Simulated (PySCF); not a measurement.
Input file for PySCF: R-BP86/6-31G* on CH5GaO2 (SMILES [CH3][Ga]([OH])[OH]).

```python
from pyscf import gto, scf, dft, mp
from pyscf.data.elements import chemcore

mol = gto.M(
    atom='''
    C    -1.46314215   -0.13436746    0.12038574
    Ga    0.46669824    0.16515838   -0.03869094
    O     1.15935306    1.81735831   -0.11398813
    O     1.76147808   -1.08692999   -0.12974946
    H    -1.83682962   -0.65619367   -0.76094266
    H    -1.97813001    0.82031497    0.21258282
    H    -1.68165862   -0.74498133    0.99654571
    H     2.11912942    1.81659091   -0.19295408
    H     1.45310159   -1.99695012   -0.09318901
    ''',
    basis='6-31g*',
    cart=True,
    charge=0, spin=0, verbose=3, max_memory=1800)
mf = dft.RKS(mol, xc='b88,p86')
mf.conv_tol = 1e-8
mf.max_cycle = 100
mf.kernel()
if not mf.converged:
    mf = mf.newton().run(mf.mo_coeff, mf.mo_occ)
```

The log:

```
converged SCF energy = -2116.4578319915
```

Self-consistency was reached.

Cost: about 40 core-seconds (a rough figure).
